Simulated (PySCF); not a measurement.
Gas-phase reaction: Al(CH3)3 + CH3 ⇌ AlH(CH3)2 + C2H5

Method: PySCF energies plus ideal-gas RRHO corrections (1 bar). S°(298 K) at PBE0/def2-TZVP differs from the NASA 1993 table for C2H5 (+9 J/mol/K); whether the harmonic model or the table's entry is off was not settled. † marks an energy on the PBE0/def2-TZVP geometry and frequencies; other levels use their own. MP2 freezes the core. 6-31G* has spherical d functions here. Open shells (unrestricted): CH3 (multiplicity 2), C2H5 (multiplicity 2); the rest are closed-shell singlets. Methyl groups turn as free rotors in Al(CH3)3, AlH(CH3)2. AlH(CH3)2: computed as isolated molecules; such fragments, hydroxides, amides, oligomers or adducts are transient or little studied in the gas. MP2 isn't extrapolated to the basis-set limit; its ΔH°(298 K) is 29.2 kJ in def2-SVP and 41.9 kJ in def2-TZVPP. The harmonic model lacks anharmonicity and excited electronic states, which grow with temperature; levels with a mode under 35 cm⁻¹ are left out. Internal rotation in C2H5 is treated as a harmonic vibration of one conformer, which makes the entropy rough.

```
level               ΔE electronic, kJ  ΔH°(298 K), kJ  ΔS°(298 K), J/K  ΔG°(2500 K), kJ
------------------  -----------------  --------------  ---------------  ---------------
HF/6-31G*                          19              21               19              -22
M06-2X/def2-TZVP†                  40              40               25              -20
MP2/def2-TZVPP†                    42              42               25              -18
PBE/def2-TZVP†                     29              29               25              -31
PBE0/def2-TZVP                     30              30               25              -30
ωB97M-V/def2-TZVP†                 35              35               25              -25
```
ΔH° is lowest at HF/6-31G* and highest at MP2/def2-TZVPP†. No reference value is set beside these.
